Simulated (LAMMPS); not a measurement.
Size series of Al (fcc), shape sphere, heated in steps at 1.4e+12 K/s, fast enough to overshoot.

Model: classical MD, pair style eam/fs, file Al_mm.eam.fs (LAMMPS).

| atoms | melting temperature |
|---|---|
| 249 | about 660 K (steps of 28 K) |
| 887 | about 830 K (steps of 28 K) |
| 1985 | about 850 K (steps of 28 K) |
